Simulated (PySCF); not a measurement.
Gas-phase reaction: AgCl + AgH → 2 Ag + HCl

Energies from PySCF (xtb for GFN2), thermal terms from the rigid-rotor harmonic-oscillator model, ideal gas at 1 bar. † marks an energy on the PBE0/def2-TZVP geometry and frequencies; other levels use their own. MP2 and CCSD(T) freeze the core. Open shells (unrestricted): Ag (multiplicity 2); the rest are closed-shell singlets. GFN2 has no spin-polarisation term. B3LYP is the form with VWN-RPA correlation. Ag: scalar-relativistic def2 core potential, no spin-orbit coupling. MP2 isn't extrapolated to the basis-set limit. CCSD(T) isn't extrapolated to the basis-set limit. Warning, large T1 diagnostic: AgH (CCSD(T)/def2-SVP†).

| level | ΔH°(298 K), kJ |
|---|---|
| B3LYP/def2-TZVP† | 80 |
| CCSD(T)/def2-SVP† | 88 |
| GFN2-xTB | 485 |
| MP2/def2-TZVPP† | 90 |
| PBE/def2-TZVP† | ___ |
| PBE0/def2-QZVP† | ___ |
| ωB97M-V/def2-TZVP† | ___ |

Task: What belongs in the gaps?

Result: 
- PBE/def2-TZVP†, ΔH°(298 K), kJ: 104
- PBE0/def2-QZVP†, ΔH°(298 K), kJ: 92
- ωB97M-V/def2-TZVP†, ΔH°(298 K), kJ: 122
